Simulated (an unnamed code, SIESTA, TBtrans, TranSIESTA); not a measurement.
# Self-consistent current against the zero-bias estimate: molecules between atomic chains

Is it enough to integrate the zero-bias transmission over the bias window, or must the potential be solved again at each voltage?

Set-up. SIESTA 5.4.2 with TranSIESTA and TBtrans: numerical atomic orbitals, PseudoDojo norm-conserving files converted to PSML, energy shift 0.01 Ry unless named, half-infinite leads by self-energies, 300 K. The conductance is the thermal mean of T(E) in units of G0 = 2e²/h for one cell. The bias was raised in steps, each from the density of the step before; the estimate integrates the zero-bias T(E) between Fermi functions at ±V/2. Currents hold both spins. Functional and basis are listed by row.

Results:

| row | junction | level | relaxed | T(E_F) / channels | G (G0) | bias (V) | current, self-consistent | current, fixed T(E) | ratio |
| --- | --- | --- | --- | --- | --- | --- | --- | --- | --- |
| 1 | phenylene between two Au chains | PBE, DZP | no | 0.65 | 0.750 | 0.900 | 34.2 μA | 65.1 μA | 0.526 |
| 2 | butadienedithiolate between two C chains | PBE, DZP | no | 0.17 | 0.342 | 1.00 | 27.3 μA | 28.3 μA | 0.966 |
| 3 | benzenediselenolate between two Pt chains | LDA, DZP | partly | 0.082 | 0.350 | 1.00 | 6.73 μA | 14.2 μA | 0.474 |
| 4 | 1,4-benzenedithiolate between two C chains | PBE, DZP | yes | 0.018 | 0.0369 | −0.900 | −2.77 μA | −2.74 μA | 1.01 |
| 5 | 1,2-ethanediamine between two Cu chains | LDA, DZP | no | 0.017 | 0.0181 | 1.50 | 1.39 μA | 1.79 μA | 0.779 |
| 6 | 1,5-pentanedithiolate between two C chains | PBE, DZP | no | 0.0026 | 0.00540 | 0.900 | 0.453 μA | 0.713 μA | 0.636 |
| 7 | cyclohexanedithiolate between two Co chains | PBE, DZP | no | 8.1e−4 | 0.00289 | 0.700 | 0.221 μA | 0.335 μA | 0.661 |
| 8 | thiophenedithiolate between two Na chains | PBE, DZP | yes | 3.7e−4 | 3.68e−4 | 1.00 | 26.6 nA | 27.0 nA | 0.985 |
| 9 | furandithiolate between two Na chains | PBEsol, DZP | partly | 1.5e−4 | 1.49e−4 | −0.900 | −10.9 nA | −9.60 nA | 1.14 |
| 10 | bithiophenedithiolate between two Ag chains | PBE, DZP | partly | 2.5e−5 | 2.46e−5 | 1.00 | 1.10 nA | 1.63 nA | 0.675 |

**Reading.** At the last voltage that each sweep reached, the one shown, the fixed zero-bias T(E) gives the self-consistent current within 10 % for 3 of the 10 junctions; the ratios run from 0.474 to 1.14. It misses most for row 3 (benzenediselenolate between two Pt chains), where the self-consistent current is 0.474 times the estimate. The ratio is under 0.95 in 6 rows and over 1.05 in 1. Two things that the fixed curve leaves out can lower the current: the leads' bands slide against each other under bias and overlap less, and the bridge's levels move with the potential; they were not told apart here. Plain Ohm's law, I = G V, can be checked by hand: row 1 gives 0.750 × 77.48 µS × 0.900 V = 52.3 μA against 34.2 μA; over all rows the current is 0.248 to 1.41 times that.

What the numbers leave out: Levels and top voltages differ between rows. Row 7 is spin-polarised from a ferromagnetic start (T and channels are means of the spins), the others not, though low-coordinated Pt can carry moments. Sweeps over 0.15 electron out of balance at that voltage are left out. Ratios at lower voltages can lie on the other side of 1; relaxations ran at DZP. No spin-orbit coupling; semilocal levels. Transport is coherent: no heating, no vibrations, atoms held under bias. Of the 296 sessions of this class, the number left out whole is 172, for an early edition of the runs, faulty files, no convergence, a gapped lead or one at a band edge, G over 15 % from T(E_F), a Fermi level near vacuum, forces over 9 eV/Å or a relaxation far from its end, over 0.1 electron out of balance, couplings past the next layer or a poor join to the electrodes, a rerun that disagreed, or no guest. 89 sessions, partly the same, have records that are kept apart from joined tables.

Wall times in the study that this comes from, which may hold more runs than are used here (basis DZP), on shared hosts:

| program | run | level | formula | atoms | k-mesh | transverse mesh | hardware | runs | wall time |
| --- | --- | --- | --- | --- | --- | --- | --- | --- | --- |
| SIESTA | SCF | PBE | Au | 3 | 1×1×2 | 1×1 | 2 MPI ranks of AMD EPYC 7R43 (Zen 3) | 1 | 8.4 s |
| TranSIESTA | SCF | PBE | H2Au5C3 | 20 | 1×1×2 | 1×1 | 2 MPI ranks of AMD EPYC 7R43 (Zen 3) | 2 | 31 to 54 s each |
| TBtrans | transmission | PBE | H2Au5C3 | 20 | 1×1×2 | 1×1 | 2 MPI ranks of AMD EPYC 7R43 (Zen 3) | 4 | 2.5 to 2.8 s each |
| SIESTA | SCF | PBE | C | 6 | 1×1×2 | 1×1 | 1 thread of Intel Xeon 6975P-C (Granite Rapids) | 1 | 12 s |
| TranSIESTA | SCF | PBE | H2C10S | 26 | 1×1×2 | 1×1 | 1 thread of Intel Xeon 6975P-C (Granite Rapids) | 2 | 39 to 69 s each |
| TBtrans | transmission | PBE | H2C10S | 26 | 1×1×2 | 1×1 | 1 thread of Intel Xeon 6975P-C (Granite Rapids) | 3 | 8.6 to 10 s each |
| SIESTA | SCF | LDA | Pt | 4 | 1×1×2 | 1×1 | 4 MPI ranks of Arm Neoverse V1 | 1 | 5 s |
| TranSIESTA | SCF | LDA | H2Pt6C3Se | 24 | 1×1×2 | 1×1 | 4 MPI ranks of Arm Neoverse V1 | 2 | 26 to 34 s each |
| TBtrans | transmission | LDA | H2Pt6C3Se | 24 | 1×1×2 | 1×1 | 4 MPI ranks of Arm Neoverse V1 | 6 | 3 to 3.1 s each |
| SIESTA | relaxation | PBE | H2C11S | 28 | 1×1×4 | – | 4 MPI ranks of Arm Neoverse V2 | 1 | 2.3 min |
| SIESTA | SCF | PBE | C | 6 | 1×1×2 | 1×1 | 4 MPI ranks of Arm Neoverse V2 | 1 | 2.4 s |
| TranSIESTA | SCF | PBE | H2C11S | 28 | 1×1×2 | 1×1 | 4 MPI ranks of Arm Neoverse V2 | 2 | 12 to 23 s each |
| TBtrans | transmission | PBE | H2C11S | 28 | 1×1×2 | 1×1 | 4 MPI ranks of Arm Neoverse V2 | 4 | 2.8 s each |
| SIESTA | SCF | LDA | Cu | 4 | 1×1×2 | 1×1 | 4 MPI ranks of Intel Xeon Platinum 8375C at 2.90GHz (Ice Lake) | 1 | 7.5 s |
| TranSIESTA | SCF | LDA | Cu6H4CN | 24 | 1×1×2 | 1×1 | 4 MPI ranks of Intel Xeon Platinum 8375C at 2.90GHz (Ice Lake) | 2 | 29 to 50 s each |
| TBtrans | transmission | LDA | Cu6H4CN | 24 | 1×1×2 | 1×1 | 4 MPI ranks of Intel Xeon Platinum 8375C at 2.90GHz (Ice Lake) | 7 | 3 to 4.8 s each |
| SIESTA | SCF | PBE | C | 6 | 1×1×2 | 1×1 | 2 MPI ranks of Intel Xeon Platinum 8559C (Emerald Rapids) | 1 | 5.9 s |
| TranSIESTA | SCF | PBE | H10C21S2 | 33 | 1×1×2 | 1×1 | 2 MPI ranks of Intel Xeon Platinum 8559C (Emerald Rapids) | 2 | 36 to 51 s each |
| TBtrans | transmission | PBE | H10C21S2 | 33 | 1×1×2 | 1×1 | 2 MPI ranks of Intel Xeon Platinum 8559C (Emerald Rapids) | 4 | 5.2 to 6.1 s each |
| SIESTA | SCF | PBE, spin-polarised | Co | 4 | 1×1×2 | 1×1 | 4 MPI ranks of Arm Neoverse V2 | 1 | 9.6 s |
| TranSIESTA | SCF | PBE, spin-polarised | Co6H5C3S | 30 | 1×1×2 | 1×1 | 4 MPI ranks of Arm Neoverse V2 | 2 | 76 s to 5.8 min each |
| TBtrans | transmission | PBE, spin-polarised | Co6H5C3S | 30 | 1×1×2 | 1×1 | 4 MPI ranks of Arm Neoverse V2 | 5 | 5.2 to 5.3 s each |
| SIESTA | relaxation | PBE | Na10H2C4S3 | 19 | 1×1×3 | – | 4 MPI ranks of Intel Xeon Platinum 8488C (Sapphire Rapids) | 1 | 3.7 min |
| SIESTA | SCF | PBE | Na | 3 | 1×1×2 | 1×1 | 4 MPI ranks of Intel Xeon Platinum 8488C (Sapphire Rapids) | 1 | 5.2 s |
| TranSIESTA | SCF | PBE | Na10H2C4S3 | 19 | 1×1×2 | 1×1 | 4 MPI ranks of Intel Xeon Platinum 8488C (Sapphire Rapids) | 2 | 29 to 54 s each |
| TBtrans | transmission | PBE | Na10H2C4S3 | 19 | 1×1×2 | 1×1 | 4 MPI ranks of Intel Xeon Platinum 8488C (Sapphire Rapids) | 6 | 1 to 1.1 s each |
| SIESTA | SCF | PBEsol | Na | 3 | 1×1×2 | 1×1 | 4 MPI ranks of Arm Neoverse V2 | 1 | 4.8 s |
| TranSIESTA | SCF | PBEsol | Na10H2C4S2O | 19 | 1×1×2 | 1×1 | 4 MPI ranks of Arm Neoverse V2 | 2 | 31 to 48 s each |
| TBtrans | transmission | PBEsol | Na10H2C4S2O | 19 | 1×1×2 | 1×1 | 4 MPI ranks of Arm Neoverse V2 | 4 | 0.81 to 0.84 s each |
| SIESTA | SCF | PBE | Ag | 3 | 1×1×2 | 1×1 | 4 MPI ranks of Intel Xeon Platinum 8259CL at 2.50GHz (Skylake/Cascade Lake) | 1 | 7.3 s |
| TranSIESTA | SCF | PBE | Ag5H2C4S2 | 26 | 1×1×2 | 1×1 | 4 MPI ranks of Intel Xeon Platinum 8259CL at 2.50GHz (Skylake/Cascade Lake) | 2 | 46 to 69 s each |
| TBtrans | transmission | PBE | Ag5H2C4S2 | 26 | 1×1×2 | 1×1 | 4 MPI ranks of Intel Xeon Platinum 8259CL at 2.50GHz (Skylake/Cascade Lake) | 3 | 2.3 to 3.4 s each |

Each time is that of one step. Some steps read the files of earlier runs, which need not all be listed here.
